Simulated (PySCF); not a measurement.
Gas-phase reaction: 2 MgCl + Cl₂ ⇌ 2 MgCl₂

Energies from PySCF, thermal terms from the rigid-rotor harmonic-oscillator model, ideal gas at 1 bar. 'Table' is the NASA 1993 thermochemical table (part measured, part estimated). After a fit of one offset per element over all species, the range-separated, M06-2X, PBE0/def2-QZVP and CCSD(T)/def2-TZVPP enthalpies, where run, lie to one side of the table for MgCl (-24 kJ/mol): a fault of the table's entry, another state or a shared error of the levels is possible; this was not checked at source. † marks an energy on the PBE0/def2-TZVP geometry and frequencies; other levels use their own. MP2 and CCSD(T) freeze the core. 6-31G* has spherical d functions here. Open shells (unrestricted): MgCl (multiplicity 2); the rest are closed-shell singlets. B3LYP is the form with VWN-RPA correlation. For Mg the outer core is correlated in a valence basis, which is rough. For this reaction the table lies outside the span of B3LYP, CCSD(T), M06-2X, MP2, PBE0, r2SCAN, ωB97M-V, ωB97X-V in their largest bases here; which side is off was not settled. MP2 isn't extrapolated to the basis-set limit. CCSD(T) isn't extrapolated to the basis-set limit. The table's entry may be an old estimate for MgCl, MgCl₂ (not checked at source).

```csv
level,"ΔH°(298 K), kJ"
table,-697.9
B3LYP/6-31G*,?
B3LYP/def2-TZVP†,?
CCSD(T)/def2-TZVPP†,-670.1
HF/6-31G*,-646.2
HF/def2-TZVP†,-624.3
M06-2X/def2-TZVP†,-653.0
MP2/def2-TZVPP†,?
PBE/def2-TZVP†,-625.9
PBE0/def2-SVP†,?
ωB97M-V/def2-TZVP†,-688.7
```

Q: Some entries are withheld; supply them.

A: 
- B3LYP/6-31G*, ΔH°(298 K), kJ: -664.8
- B3LYP/def2-TZVP†, ΔH°(298 K), kJ: -653.6
- MP2/def2-TZVPP†, ΔH°(298 K), kJ: -678.6
- PBE0/def2-SVP†, ΔH°(298 K), kJ: -682.6
